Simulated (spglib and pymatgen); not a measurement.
An unreduced description of a crystal follows.

```xyz
16
Lattice="8.1658 0.0000 -6.0826 -4.0829 7.0718 -6.0826 8.1658 0.0000 0.0000" Properties=species:S:1:pos:R:3 pbc="T T T"
Ir     2.0057     6.8712    -9.9678
Ir     7.6843     2.5632    -6.9266
Ir    -1.1857     6.8712    -6.9266
Ir     1.3015     2.5632    -3.8853
Ir     6.0886     5.3270    -9.9678
Ir     2.8972     5.3270    -6.9266
Lu     6.6019     2.5632    -3.8853
Lu     0.4100     4.9205    -5.4059
Lu     8.5759     0.2059    -5.4059
Lu     5.5474     0.7368    -0.8440
Lu    11.6042     0.7368    -3.8853
Lu     5.5474     4.3897    -6.9266
Lu     3.4384     4.3897    -3.8853
Lu    10.5497     2.5632    -6.9266
Lu     8.5759     0.2059    -2.3647
Lu     8.5759     4.9205    -8.4472
```

Find the space group, the conventional cell and the occupied Wyckoff positions.

Hexagonal, point group 6/mmm, Pearson symbol hP16; the primitive cell holds 16 atoms. Sites, in one of the equivalent choices of origin:

Space group P6₃/mcm (No. 193); a = 8.166 Å, b = 8.166 Å, c = 6.083 Å, α = 90.00°, β = 90.00°, γ = 120.00°

```json
[
 {"atom": "Lu", "site": "4d", "symmetry": "3.2", "x": "0.3333", "y": "0.6667", "z": "0.0000"},
 {"atom": "Lu", "site": "6g", "symmetry": "m2m", "x": "0.2583", "y": "0.2583", "z": "0.2500"},
 {"atom": "Ir", "site": "6g", "symmetry": "m2m", "x": "0.6092", "y": "0.6092", "z": "0.2500"}
]
```

Coordinates from mp-1105600 of the Materials Project (computed, not measured). Analysis: spglib and pymatgen, 0.01 Å.
